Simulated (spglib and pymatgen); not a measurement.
K(Nb3Se4)2: one structure

The cell below is in an arbitrary setting: basis, origin, orientation and order of atoms are not standard.

```cif
data_KNb6Se8
_chemical_formula_sum 'K1 Nb6 Se8'
_space_group_name_H-M_alt 'P 1'
_space_group_IT_number 1
_cell_length_a 3.52066
_cell_length_b 10.77502
_cell_length_c 17.63853
_cell_angle_alpha 144.934
_cell_angle_beta 90.000
_cell_angle_gamma 70.929
loop_
_space_group_symop_operation_xyz
  'x, y, z'
loop_
_atom_site_label
_atom_site_type_symbol
_atom_site_fract_x
_atom_site_fract_y
_atom_site_fract_z
_atom_site_occupancy
K1 K 0.97433 0.01172 0.91326 1
Nb1 Nb 0.85384 0.88298 0.40105 1
Nb2 Nb 0.63145 0.60383 0.01758 1
Nb3 Nb 0.31721 0.41961 0.80894 1
Nb4 Nb 0.09482 0.14046 0.42547 1
Nb5 Nb 0.00425 0.73257 0.52979 1
Nb6 Nb 0.94441 0.29087 0.29673 1
Se1 Se 0.62621 0.61135 0.57236 1
Se2 Se 0.60351 0.63405 0.19469 1
Se3 Se 0.50086 0.23368 0.85379 1
Se4 Se 0.72419 0.01172 0.24660 1
Se5 Se 0.44780 0.78976 0.97273 1
Se6 Se 0.22447 0.01172 0.57993 1
Se7 Se 0.32245 0.41209 0.25416 1
Se8 Se 0.34515 0.38939 0.63183 1
```

### Question
Determine the space group and list the independent atoms.

### Answer
Trigonal, point group -3, Pearson symbol hP15; the primitive cell holds 15 atoms. Sites, in one of the equivalent choices of origin:

Space group P-3 (No. 147); a = b = 10.1836 Å, c = 3.5207 Å, α = β = 90.00°, γ = 120.00°

```tsv
atom	site	symmetry	x	y	z
K	1b	-3..	0.0000	0.0000	0.5000
Nb	6g	1	0.1043	0.6165	0.2508
Se	6g	1	0.0595	0.3409	0.2485
Se	2d	3..	0.6667	0.3333	0.2499
```

The structure is the DFT-relaxed one (GGA, GGA+U or r2SCAN) of Materials Project entry mp-1223754. (spglib and pymatgen; tolerance 0.01 Å.)
